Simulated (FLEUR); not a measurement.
# Magnetic state of Cobalt from several starts, part 2 of 2

Aim: find out whether Cobalt carries moments, and which collinear order costs least.

FLEUR MaX-R8.1; PBE; all-electron FLAPW, Dirac cores, scalar-relativistic bands.

So far, largest spin moment in the muffin-tin sphere (μB): step 2 (order 1, typed as ferro ++) 1.68; step 3 (order 2, typed as antiferro +-) 1.04; step 4 (order 3, typed as antiferro q=(0,1/2,0) +-+-) 1.22; step 5 (run 4 (antiferro q=(0,0,1/2) +-+-)) 1.54.

## (6) Order 5, typed as antiferro q=(0,1/2,0) +--+

This order needs a doubled cell of 4 atoms. The mesh is halved along the doubled vector, so that both cells sample the same points. The k list default-1 (kpts.xml, not shown) is a Γ-centred 14×7×8 mesh.

Contents of inp.xml:

```
<?xml version="1.0" encoding="UTF-8" standalone="no"?>
<fleurInput fleurInputVersion="0.39">
   <comment>
      Co
   </comment>
   <calculationSetup>
      <cutoffs Kmax="3.6" Gmax="10.8" GmaxXC="10.8" numbands="0"/>
      <scfLoop itmax="90" minDistance="0.00002" maxIterBroyd="15" imix="Anderson" alpha="0.05" precondParam="0.0" spinf="2.0" sdNocoIR="T"/>
      <coreElectrons ctail="T" frcor="F" kcrel="0" coretail_lmax="0"/>
      <xcFunctional name="pbe" relativisticCorrections="F"/>
      <magnetism jspins="2"/>
      <soc l_soc="F" theta="0.0" phi="0.0" spav="F"/>
      <expertModes spex="0" secvar="F"/>
      <geometryOptimization l_f="F" forcealpha="1.0" forcemix="BFGS" epsdisp="0.00001" epsforce="0.00001"/>
      <ldaU l_linMix="F" mixParam="0.05" spinf="1.0"/>
   </calculationSetup>
   <cell>
      <bzIntegration valenceElectrons="68.0" mode="hist" fermiSmearingEnergy="0.00183747">
         <kPointListSelection listName="default-1"/>
         <xi:include xmlns:xi="http://www.w3.org/2001/XInclude" href="kpts.xml"> </xi:include>
      </bzIntegration>
      <xi:include xmlns:xi="http://www.w3.org/2001/XInclude" href="sym.xml"> </xi:include>
      <bulkLattice scale="1.0">
         <bravaisMatrix>
            <row-1>    4.7382992848220402     0.0000000000000000     0.0000000000000000</row-1>
            <row-2>   -4.7382992848220402     8.2069751025934714     0.0000000000000000</row-2>
            <row-3>    0.0000000000000000     0.0000000000000000     7.6909963545095392</row-3>
         </bravaisMatrix>
      </bulkLattice>
   </cell>
   <atomSpecies>
      <species name="Cobalt (Co2.000" element="Co" atomicNumber="27">
         <mtSphere radius="2.3" gridPoints="761" logIncrement="0.016"/>
         <atomicCutoffs lmax="8" lnonsphr="6"/>
         <electronConfig flipSpins="F">
            <coreConfig>(1s1/2) (2s1/2) (2p1/2) (2p3/2)</coreConfig>
            <valenceConfig>(3s1/2) (3p1/2) (3p3/2) (4s1/2) (3d3/2) (3d5/2)</valenceConfig>
            <stateOccupation state="(3d3/2)" spinUp="1.5" spinDown="1.3"/>
            <stateOccupation state="(3d5/2)" spinUp="3.0" spinDown="1.2"/>
         </electronConfig>
         <energyParameters s="4" p="4" d="3" f="4"/>
         <lo type="SCLO" l="0" n="3" eDeriv="0"/>
         <lo type="SCLO" l="1" n="3" eDeriv="0"/>
      </species>
      <species name="Cobalt (Co-2.000" element="Co" atomicNumber="27">
         <mtSphere radius="2.3" gridPoints="761" logIncrement="0.016"/>
         <atomicCutoffs lmax="8" lnonsphr="6"/>
         <electronConfig flipSpins="F">
            <coreConfig>(1s1/2) (2s1/2) (2p1/2) (2p3/2)</coreConfig>
            <valenceConfig>(3s1/2) (3p1/2) (3p3/2) (4s1/2) (3d3/2) (3d5/2)</valenceConfig>
            <stateOccupation state="(3d3/2)" spinUp="1.3" spinDown="1.5"/>
            <stateOccupation state="(3d5/2)" spinUp="1.2" spinDown="3.0"/>
         </electronConfig>
         <energyParameters s="4" p="4" d="3" f="4"/>
         <lo type="SCLO" l="0" n="3" eDeriv="0"/>
         <lo type="SCLO" l="1" n="3" eDeriv="0"/>
      </species>
   </atomSpecies>
   <atomGroups>
      <atomGroup species="Cobalt (Co2.000">
         <relPos label="                   1">1.000/3.000 1.000/3.000 1.000/4.000</relPos>
         <relPos label="                   4">-1.000/3.000 -1.000/3.000 -1.000/4.000</relPos>
         <force calculate="T" relaxXYZ="TTT"/>
      </atomGroup>
      <atomGroup species="Cobalt (Co-2.000">
         <relPos label="                   2">1.000/3.000 -1.000/6.000 1.000/4.000</relPos>
         <relPos label="                   3">-1.000/3.000 1.000/6.000 -1.000/4.000</relPos>
         <force calculate="T" relaxXYZ="TTT"/>
      </atomGroup>
   </atomGroups>
   <output dos="F" band="F" slice="F">
      <bandDOS minEnergy="-.5*Htr" maxEnergy="0.5*Htr" sigma="0.015" storeEVData="T"/>
      <plotting iplot="0" polar="F">
         <plot TwoD="T" vec1="  1.0  0.0  0.0" vec2="  0.0  1.0  0.0" vec3="  0.0  0.0  1.0" zero="  0.0  0.0  0.0" file="plot"/>
      </plotting>
      <moessbauerParams electricFieldGradient="F" isomerShift="F" coreHyperfine="F" valenceHyperfine="F"/>
   </output>
</fleurInput>
```

Contents of crystal.txt:

```
Co
&input film=F cartesian=F /
2.50740000000  0.00000000000  0.00000000000
-2.50740000000  4.34294419480  0.00000000000
0.00000000000  0.00000000000  4.06990000000
1.8897261246
1.0 1.0 1.0

4
27 0.33333333340  0.33333333340  0.25000000000 : 2.000
27 0.33333333335  0.83333333335  0.25000000000 : -2.000
27 0.66666666665  0.16666666665  0.75000000000 : -2.000
27 0.66666666660  0.66666666660  0.75000000000 : 2.000

&kpt div1=14 div2=7 div3=8 gamma=T /
```

Launch:

```bash
OMP_NUM_THREADS=1 inpgen -f crystal.txt > inpgen.log  # inp.xml is then edited as shown
OMP_NUM_THREADS=1 mpirun -n 4 fleur_MPI > fleur.log
```

The job ended after 8 min (4 MPI ranks of Intel Xeon Platinum 8488C (Sapphire Rapids), shared host; peak memory 0.39 GiB; 32 min of CPU time).

Read from the output:

```
free energy                                                       : -151672.6955 eV
program's band gap on this mesh (in a metal only a level spacing) : 1.29e-6 eV
magnetization                                                     : 0 μB
final state                                                       : antiferromagnetic
largest moment                                                    : 0.8616 μB
```

It lies 243 meV a seeded atom over the first start, and its largest moment is 0.862 μB against 1.68 μB.

## (7) Start 6: no spin polarisation

Without spin polarisation no moment can form, so the difference from the other runs is what forming moments gains.

The k list default-1 (kpts.xml, not shown) is a Γ-centred 14×14×8 mesh.

Contents of inp.xml:

```
<?xml version="1.0" encoding="UTF-8" standalone="no"?>
<fleurInput fleurInputVersion="0.39">
   <comment>
      Co
   </comment>
   <calculationSetup>
      <cutoffs Kmax="3.6" Gmax="10.8" GmaxXC="10.8" numbands="0"/>
      <scfLoop itmax="90" minDistance="0.00002" maxIterBroyd="15" imix="Anderson" alpha="0.05" precondParam="0.0" spinf="2.0" sdNocoIR="T"/>
      <coreElectrons ctail="T" frcor="F" kcrel="0" coretail_lmax="0"/>
      <xcFunctional name="pbe" relativisticCorrections="F"/>
      <magnetism jspins="1"/>
      <soc l_soc="F" theta="0.0" phi="0.0" spav="F"/>
      <expertModes spex="0" secvar="F"/>
      <geometryOptimization l_f="F" forcealpha="1.0" forcemix="BFGS" epsdisp="0.00001" epsforce="0.00001"/>
      <ldaU l_linMix="F" mixParam="0.05" spinf="1.0"/>
   </calculationSetup>
   <cell>
      <bzIntegration valenceElectrons="34.0" mode="hist" fermiSmearingEnergy="0.00183747">
         <kPointListSelection listName="default-1"/>
         <xi:include xmlns:xi="http://www.w3.org/2001/XInclude" href="kpts.xml"> </xi:include>
      </bzIntegration>
      <xi:include xmlns:xi="http://www.w3.org/2001/XInclude" href="sym.xml"> </xi:include>
      <bulkLattice scale="1.0">
         <bravaisMatrix>
            <row-1>    4.7382992847653478     0.0000000000188973     0.0000000000000000</row-1>
            <row-2>   -2.3691496423921228     4.1034875513345304     0.0000000000000000</row-2>
            <row-3>    0.0000000000000000     0.0000000000000000     7.6909963545095392</row-3>
         </bravaisMatrix>
      </bulkLattice>
   </cell>
   <atomSpecies>
      <species name="Cobalt (Co)" element="Co" atomicNumber="27">
         <mtSphere radius="2.3" gridPoints="761" logIncrement="0.016"/>
         <atomicCutoffs lmax="8" lnonsphr="6"/>
         <electronConfig flipSpins="F">
            <coreConfig>(1s1/2) (2s1/2) (2p1/2) (2p3/2)</coreConfig>
            <valenceConfig>(3s1/2) (3p1/2) (3p3/2) (4s1/2) (3d3/2) (3d5/2)</valenceConfig>
            <stateOccupation state="(3d3/2)" spinUp="1.400000" spinDown="1.400000"/>
            <stateOccupation state="(3d5/2)" spinUp="2.100000" spinDown="2.100000"/>
         </electronConfig>
         <energyParameters s="4" p="4" d="3" f="4"/>
         <lo type="SCLO" l="0" n="3" eDeriv="0"/>
         <lo type="SCLO" l="1" n="3" eDeriv="0"/>
      </species>
   </atomSpecies>
   <atomGroups>
      <atomGroup species="Cobalt (Co)">
         <relPos label="                   1">1.000/3.000 -1.000/3.000 1.000/4.000</relPos>
         <relPos label="                   2">-1.000/3.000 1.000/3.000 -1.000/4.000</relPos>
         <force calculate="T" relaxXYZ="TTT"/>
      </atomGroup>
   </atomGroups>
   <output dos="F" band="F" slice="F">
      <bandDOS minEnergy="-.5*Htr" maxEnergy="0.5*Htr" sigma="0.015" storeEVData="T"/>
      <plotting iplot="0" polar="F">
         <plot TwoD="T" vec1="  1.0  0.0  0.0" vec2="  0.0  1.0  0.0" vec3="  0.0  0.0  1.0" zero="  0.0  0.0  0.0" file="plot"/>
      </plotting>
      <moessbauerParams electricFieldGradient="F" isomerShift="F" coreHyperfine="F" valenceHyperfine="F"/>
   </output>
</fleurInput>
```

Contents of crystal.txt:

```
Co
&input film=F cartesian=F /
2.50739999997  0.00000000001  0.00000000000
-1.25369999999  2.17147209742  0.00000000000
0.00000000000  0.00000000000  4.06990000000
1.8897261246
1.0 1.0 1.0

2
27 0.33333333333  0.66666666667  0.25000000000
27 0.66666666667  0.33333333333  0.75000000000

&kpt div1=14 div2=14 div3=8 gamma=T /
```

The job ended after 6.9 s (4 MPI ranks; peak memory 0.2 GiB).

This step gave:

| Item | Value |
| --- | --- |
| free energy | -75836.3469 eV |
| program's band gap on this mesh (in a metal only a level spacing) | 0.008780 eV |
| final state | non-magnetic (no spin polarisation) |

It lies 243 meV a seeded atom over the first start.

## (8) Ranking

Free energies are divided by the number of seeded atoms, so that cells of unlike size compare. Wavevectors q in the names are fractions of the primitive cell's reciprocal vectors.

Orders:

```
                     start        final state  typed order kept  energy over the lowest (meV a seeded atom)  largest sphere moment (μB)  net moment (μB a primitive cell)  mesh matched  CPU time (s)
                  ferro ++      ferromagnetic               yes                                           0                       1.675                             3.222           yes         54.66
              antiferro +-  antiferromagnetic               yes                                       229.8                       1.041                                 0           yes         110.4
antiferro q=(0,1/2,0) +-+-  antiferromagnetic               yes                                         199                       1.219                                 0           yes         849.5
antiferro q=(0,0,1/2) +-+-  antiferromagnetic               yes                                       119.4                        1.54                                 0           yes         160.6
antiferro q=(0,1/2,0) +--+  antiferromagnetic               yes                                       242.7                      0.8616                                 0           yes          1914
      no spin polarisation       non-magnetic                 -                                       243.1                           0                                 0           yes         26.51
```

## (9) Summary of results

```json
{
  "lowest state found": "ferromagnetic (typed ferro ++)",
  "largest site spin moment": "1.68 μB",
  "next finished state": "antiferromagnetic, 119 meV a seeded atom higher",
  "energy gained by spin polarisation": "243 meV a seeded atom"
}
```

What this shows: The lowest state found is ferromagnetic, reached from the start ferro ++, with moments up to 1.68 μB. The next finished state costs 119 meV a seeded atom. Only 6 starts were tried; other patterns of signs, canted and longer-period orders were not.

[Logs and program files are shortened in this print: banners, set-up blocks, solver, clock and traceback lines can be left out without a mark of their own.]

[Logs are printed without paths, hosts, clocks, repeated set-up lines and the standing remarks that a program may print on its own settings, such as how far it seeks lower states.]

[Hosts, paths, dates, database ids (printed as entryN), source tags and the programs' standing remarks are cut or masked in the printed files.]

[Where a cell is said to come from a database of computed structures, the database is the Materials Project.]
